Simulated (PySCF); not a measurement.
Gas-phase reaction: 3 HCl + C2H6 ⇌ CH3CCl3 + 6 H

Energies from PySCF, thermal terms from the rigid-rotor harmonic-oscillator model, ideal gas at 1 bar. † marks an energy on the PBE0/def2-TZVP geometry and frequencies; other levels use their own. CCSD(T) freezes the core. 6-31G* has spherical d functions here. Open shells (unrestricted): H (multiplicity 2); the rest are closed-shell singlets. B3LYP is the form with VWN-RPA correlation. CCSD(T) isn't extrapolated to the basis-set limit.

CCSD(T)/def2-SVP† gives ΔH°(298 K) = 1475 kJ.

Question: What do PBE0/def2-SVP†, HF/6-31G*, B3LYP/6-31G* give?

Answer: PBE0/def2-SVP†: 1455 kJ; HF/6-31G*: 1224 kJ; B3LYP/6-31G*: 1511 kJ. For scale, ΔH°(298 K) is 1475 kJ at this level, 1501 kJ at ωB97M-V/def2-TZVP†, and runs from 1224 to 1663 kJ over the 20 levels computed.
